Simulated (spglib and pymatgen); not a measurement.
Space group Fm-3m (No. 225); a = b = c = 13.3538 Å, α = β = γ = 90.00°

| atom | site | symmetry | x | y | z |
|---|---|---|---|---|---|
| Sc | 32f | .3m | 0.1553 | 0.1553 | 0.1553 |
| Sc | 24e | 4m.m | 0.0000 | 0.0000 | 0.1988 |
| Sc | 32f | .3m | 0.3830 | 0.3830 | 0.3830 |
| Os | 24d | m.mm | 0.0000 | 0.2500 | 0.2500 |
| Os | 4b | m-3m | 0.5000 | 0.5000 | 0.5000 |
| Os | 4a | m-3m | 0.0000 | 0.0000 | 0.0000 |

### Question
Decompose the zone-centre vibrations into irreducible representations and say which are IR or Raman active.

### Answer
Point group m-3m, 30 atoms in the primitive cell, 90 modes. Γ = 3A1g + 3Eg + 3T1g + 5T2g + 3A2u + 3Eu + 11T1u + 5T2u. Acoustic: T1u. IR active: 10T1u. Raman active: 3A1g + 3Eg + 5T2g. Silent: 3T1g + 3A2u + 3Eu + 5T2u. (Labels as in phonopy's character tables, standard setting.)

### Question
Can this crystal be polar, piezoelectric or chiral, and how many independent tensor components has it?

### Answer
* **Point group**: m-3m
* **Centre of inversion**: yes
* **Chiral (Sohncke) group**: no
* **Spontaneous polarisation**: forbidden
* **Dielectric tensor**: 1 independent; non-zero ε11, ε22, ε33
* **Piezoelectric tensor**: all zero
* **Elastic tensor**: 3 independent; non-zero C11, C12, C13, C22, C23, C33, C44, C55, C66

(Cartesian frame: a along x, b in the xy plane; Voigt indices.)

Structure: Materials Project mp-12305, relaxed with DFT. Analysis: spglib and pymatgen, 0.01 Å.
